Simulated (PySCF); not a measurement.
C4H11O2Si, SMILES [CH2][Si](C)(OC)OC, multiplicity 2.

The structure is a stationary point at B3LYP-D3(BJ)/def2-SVP. The isomer is the one that the SMILES or the coordinates give; other isomers of the formula were not compared. Other conformers were not sampled.

Two levels are set side by side: PBE/def2-TZVP (PySCF) and PBE0/def2-TZVP (PySCF). Same geometry, gas phase. Differences are taken from unrounded values.

| quantity | PBE0 | PBE | PBE minus PBE0 |
|---|---|---|---|
| α-spin orbital gap (eV) | 8.12 | 5.89 | -2.23 |
| β-spin orbital gap (eV) | 5.51 | 2.78 | -2.73 |
| dipole moment (D) | 1.49 | 1.33 | -0.17 |

Rough cost on one machine, each run with all the roots and properties that it gave: PBE0 against PBE within a factor of 2.
